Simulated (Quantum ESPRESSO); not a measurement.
**Quadrupole interaction in Rb2LiYBr6 (changed cell)**

```
LiRb2YBr6
1.0
    0.00000     5.55035     5.55035
    5.55035     0.00000     5.55035
    5.55035     5.55035     0.00000
Rb Li Y Br
2 1 1 6
Cartesian
  8.32553   8.32553   8.32553
  2.77518   2.77518   2.77518
  5.55035   5.55035   5.55035
  0.00000   0.00000   0.00000
  2.75549   5.55035   5.55035
  8.34522   5.55035   5.55035
  5.55035   2.75549   5.55035
  5.55035   8.34522   5.55035
  5.55035   5.55035   2.75549
  5.55035   5.55035   8.34522
```
The cell was made here from a computed Materials Project entry: Br5 and its equivalents moved by 0.04 Å along (-1.00, 0.00, 0.00), space group kept. The parent is Rb2LiYBr6 in Fm-3m; whether this form has been observed was not checked. Stability against distortions was not tested. The run has no spin polarisation.

Computed: field gradients by the PAW reconstruction of the field gradient on a scalar-relativistic PBE ground state (a modified build of Quantum ESPRESSO, JTH datasets), 20 Ha, k-mesh 4×4×4 through Γ.

```csv
site,site symmetry,Vzz (a.u.),η_Q,∣C_Q∣ (MHz)
"Rb (atoms 1, 2)",-43m,0,–,0 (⁸⁵Rb)
Li (atom 3),m-3m,0,–,0 (⁷Li)
Y (atom 4),m-3m,0,–,–
"Br (atoms 5, 6, 7, 8, 9, 10)",4mm,1.024,0.00,75.3 (⁷⁹Br)
```

Quadrupole moments taken as inputs (sizes, barn, from the tables of PySCF and pymatgen): ⁸⁵Rb 0.276, ⁷Li 0.0401, ⁷⁹Br 0.313.

Principal values are ordered |Vxx| ≤ |Vyy| ≤ |Vzz|, η = (Vxx − Vyy)/Vzz, and C_Q = eQVzz/h is given by its size. Cores are frozen. Against all-electron runs on small test molecules, this scheme's |Vzz| missed by −5 % on Br. Static lattice: thermal averaging is not included.
